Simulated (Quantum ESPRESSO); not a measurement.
```cif
data_HCaGaGe
_chemical_formula_sum 'H1 Ca1 Ga1 Ge1'
_space_group_name_H-M_alt 'P3m1'
_space_group_IT_number 156
_space_group_name_Hall 'P 3 -2"'
_cell_length_a 4.10535
_cell_length_b 4.10535
_cell_length_c 4.63886
_cell_angle_alpha 90.000
_cell_angle_beta 90.000
_cell_angle_gamma 120.000
loop_
_atom_site_label
_atom_site_type_symbol
_atom_site_symmetry_multiplicity
_atom_site_Wyckoff_symbol
_atom_site_fract_x
_atom_site_fract_y
_atom_site_fract_z
_atom_site_occupancy
H1 H 1 a 0.00000 0.00000 0.93691 1
Ca1 Ca 1 b 0.33333 0.66667 0.99699 1
Ga1 Ga 1 a 0.00000 0.00000 0.56238 1
Ge1 Ge 1 c 0.66667 0.33333 0.42253 1
```

Cell and atoms were relaxed with PBEsol from Materials Project entry mp-1018093, within its symmetry.

Q: What does PBE (stringent potentials; Quantum ESPRESSO, PseudoDojo norm-conserving, 124 Ry, scalar-relativistic) give for the electronic structure near the Fermi level?

A: The PBE gap is indirect, 0.38 eV, from A to M; the smallest direct gap is 0.92 eV. Spin-orbit splittings are left out.
